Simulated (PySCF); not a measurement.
Gas-phase reaction: H2CSiH2 + CH2 = (CH3)2Si

Method: PySCF energies (xtb for GFN2) plus ideal-gas RRHO corrections (1 bar). † marks an energy on the PBE0/def2-TZVP geometry and frequencies; other levels use their own. Open shells (unrestricted): CH2 (multiplicity 3); the rest are closed-shell singlets. GFN2 has no spin-polarisation term. B3LYP is the form with VWN-RPA correlation. No R ln 2 is added for the mirror-image form of (CH3)2Si. H2CSiH2, (CH3)2Si: computed as isolated molecules; such fragments, hydroxides, amides, oligomers or adducts are transient or little studied in the gas. The harmonic model lacks anharmonicity and excited electronic states, which grow with temperature; levels with a mode under 35 cm⁻¹ are left out. Internal rotation in (CH3)2Si is treated as a harmonic vibration of one conformer, which makes the entropy rough.

ΔH° and ΔS° at 298 K: B3LYP/def2-TZVP† -421 kJ, -143 J/K; BLYP/def2-TZVP† -413 kJ, -143 J/K; GFN2-xTB -542 kJ, -140 J/K; HF/def2-TZVP† -301 kJ, -143 J/K; M06-2X/def2-TZVP† -442 kJ, -143 J/K.

**Question.** With the heat capacities included, give log10 K (1 bar) at 600, 800, 1000, 1200, 1400 K from B3LYP/def2-TZVP†, BLYP/def2-TZVP†, GFN2-xTB, HF/def2-TZVP†, M06-2X/def2-TZVP†.

**Answer.** 
```csv
T (K),B3LYP/def2-TZVP†,BLYP/def2-TZVP†,GFN2-xTB,HF/def2-TZVP†,M06-2X/def2-TZVP†
600,29.1,28.4,39.7,18.6,31.0
800,19.9,19.4,27.8,12.1,21.3
1000,14.4,14.0,20.7,8.1,15.5
1200,10.7,10.4,15.9,5.5,11.7
1400,8.1,7.8,12.6,3.7,8.9
```
